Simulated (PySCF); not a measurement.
Gas-phase reaction: 6 C₂H₃Cl ⇌ 6 CH₂Cl + C₆H₆

Computed with PySCF and rigid-rotor harmonic-oscillator thermochemistry at 1 bar. † marks an energy on the PBE0/def2-TZVP geometry and frequencies; other levels use their own. MP2 and CCSD(T) freeze the core. 6-31G* has spherical d functions here. Open shells (unrestricted): CH₂Cl (multiplicity 2); the rest are closed-shell singlets. B3LYP is the form with VWN-RPA correlation. CH₂Cl: computed as isolated molecules; such fragments, hydroxides, amides, oligomers or adducts are transient or little studied in the gas. MP2 isn't extrapolated to the basis-set limit; its ΔH°(298 K) is 625.1 kJ in def2-SVP and 643.6 kJ in def2-TZVPP. CCSD(T) isn't extrapolated to the basis-set limit. The harmonic model lacks anharmonicity and excited electronic states, which grow with temperature; levels with a mode under 35 cm⁻¹ are left out. Warning, point group unlike the PBE0 one: CH₂Cl (B3LYP/6-31G*, HF/6-31G*).

ΔH° and ΔS° at 298 K: B3LYP/6-31G* 575 kJ, 220 J/K; CCSD(T)/def2-SVP† 624 kJ, 166 J/K; HF/6-31G* 302 kJ, 176 J/K; M06-2X/def2-TZVP† 637 kJ, 166 J/K; MP2/def2-SVP† 625 kJ, 166 J/K.

With the heat capacities included, give log10 K (1 bar) at 600, 800, 1600, 1800, 2500 K from B3LYP/6-31G*, CCSD(T)/def2-SVP†, HF/6-31G*, M06-2X/def2-TZVP†, MP2/def2-SVP†.


```tsv
T (K)	B3LYP/6-31G*	CCSD(T)/def2-SVP†	HF/6-31G*	M06-2X/def2-TZVP†	MP2/def2-SVP†
600	-38.3	-45.4	-16.9	-46.5	-45.5
800	-25.6	-31.6	-10.2	-32.5	-31.7
1600	-6.7	-11.1	0.0	-11.5	-11.1
1800	-4.6	-8.8	1.1	-9.2	-8.8
2500	0.1	-3.8	3.5	-4.0	-3.8
```
